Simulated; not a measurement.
Input and output of a self-consistent single point for a (110) slab of RuAl (cut from a parent of space group no. 221; 10 atoms in the cell) (unnamed code).

Method: PBE, PAW files (plane waves; the unnamed code).

```xyz
10
Lattice="2.9750 0.0000 0.0000 0.0000 4.2074 0.0000 0.0000 0.0000 22.4147" Properties=species:S:1:pos:R:3 pbc="T T T"
Al     1.4875     1.0518     7.0000
Ru     0.0000     3.1555     7.0000
Al     1.4875     3.1555     9.1036
Ru     0.0000     1.0518     9.1036
Al     1.4875     1.0518    11.2073
Ru     0.0000     3.1555    11.2073
Al     1.4875     3.1555    13.3110
Ru     0.0000     1.0518    13.3110
Al     1.4875     1.0518    15.4147
Ru     0.0000     3.1555    15.4147
```

Reference input (self-consistent single point, DFT, PBE, plane waves, PAW files): basis.ecutwfc = 420 eV; kpoints.mp_grid.grid = 7 5 1; hamiltonian.xc = pbe; hamiltonian.pseudopotentials = {kind: paw} (the program's default PAW files); scf.occupations.method = fermi_dirac; scf.occupations.width = 0.1 eV. This run's input differs from it in these lines:

Input for the unnamed code:
```diff
@@ -17,3 +17,3 @@
 basis:
-  ecutwfc: 420.0
+  ecutwfc: 250.0
 kpoints:
```

The program printed (abridged):

```
SCF iter   1: F=—  HF=-32084.565032 eV  |F-HF|=—  |Δ(HF+E_count)|=         —  Δρ=7.48e-2  dr2=4.77e1  ethr=3.10e-3  ⟨swp⟩=10.2  Hψ=3369  notcnv=0
all-band conjugate gradients solve this SCF's bands
preconditioner: auto → LDOS
SCF iter   2: F=—  HF=-32082.635948 eV  |F-HF|=—  |Δ(HF+E_count)|=    1.93e0  Δρ=7.25e-2  dr2=2.03e1  ethr=3.10e-3  ⟨swp⟩=5.8  Hψ=1946  notcnv=0  defer=5
   [... lines left out ...]
SCF iter   7: F=—  HF=-32078.625546 eV  |F-HF|=—  |Δ(HF+E_count)|=   4.26e-5  Δρ=1.00e-4  dr2=4.63e-5  ethr=8.95e-7  ⟨swp⟩=2.1  Hψ=1050  notcnv=0  defer=9
SCF iter   8: F=—  HF=-32078.626939 eV  |F-HF|=—  |Δ(HF+E_count)|=   1.39e-3  Δρ=3.28e-5  dr2=6.22e-6  ethr=4.87e-8  ⟨swp⟩=2.8  Hψ=1265  notcnv=0  defer=9
SCF iter   9: F=—  HF=-32078.626938 eV  |F-HF|=—  |Δ(HF+E_count)|=   1.27e-6  Δρ=7.37e-6  dr2=3.69e-7  ethr=6.54e-9  ⟨swp⟩=2.1  Hψ=973  notcnv=0  defer=9
SCF iter  10: F=-32078.626939 eV  HF=-32078.626939 eV  |F-HF|=6.49e-8  |Δ(HF+E_count)|=   5.82e-7  Δρ=1.56e-6  dr2=8.90e-9  ethr=1.05e-10  ⟨swp⟩=15.4  Hψ=3766  notcnv=0
SCF 1 converged in 10 iterations: F = -32078.626939 eV  dr2 = 8.90e-9
Free energy (F): -32078.626939 eV
Internal energy: -32078.318005 eV  (E = F + TS)
E sigma→0 (E₀):  -32078.472472 eV
Entropy (-TS):   -0.308933 eV (-30.893 meV/atom)
Fermi energy:    5.265694 eV
--- Forces (eV/Å), atoms counted from 1 ---
  atom   1  Al    -0.00000000     0.00000000    -0.18318292
  atom   2  Ru     0.00000000     0.00000000    -0.09675060
  atom   3  Al    -0.00000000     0.00000000    -0.03942277
  atom   4  Ru    -0.00000000     0.00000000     0.02728398
  atom   5  Al    -0.00000000     0.00000000    -0.00000000
  atom   6  Ru     0.00000000     0.00000000     0.00000000
  atom   7  Al     0.00000000     0.00000000     0.03942277
  atom   8  Ru     0.00000000     0.00000000    -0.02728398
  atom   9  Al     0.00000000     0.00000000     0.18318292
  atom  10  Ru    -0.00000000     0.00000000     0.09675060
--- Stress (GPa, compression-positive) ---
       -0.088537      -0.000000      -0.000000
       -0.000000      -0.112746      -0.000000
       -0.000000      -0.000000       1.401818
  P = ⅓ Tr σ = 0.4002 GPa (4.002 kbar)
  The stress holds the Pulay correction. Without it, at fixed plane waves, as pw.x and ABINIT print it: P = -18.1950 GPa
```

The run converged in 10 iterations. Against the reference run the free energy goes up by 556 meV/atom and the largest force goes from 0.177 to 0.183 eV/Å.

The starting cell has typed, rounded lattice constants, without a prior relaxation at this level. The slab is cut from that crystal, and its faces are unrelaxed. Its lattice was rescaled by up to half a per cent. Spin polarisation is off. The cutoff lies below the one recommended for these files.
